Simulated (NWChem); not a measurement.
Isomers of C$_{4}$H$_{6}$OS, each optimised at PBE0/def2-SVP with NWChem, gas phase unless a solvent is named. Flexible species stand in one conformer each, which need not be the lowest. 

A: C=C1COCS1
B: C/C=C1/OCS1
C: CC1=COCS1
D: O=C1CCCS1

**Question.** Rank them by orbital gap (eV), PBE0/def2-SVP, lowest first.

**Answer.** B (5.65), C (6.00), A (6.39), D (6.85)
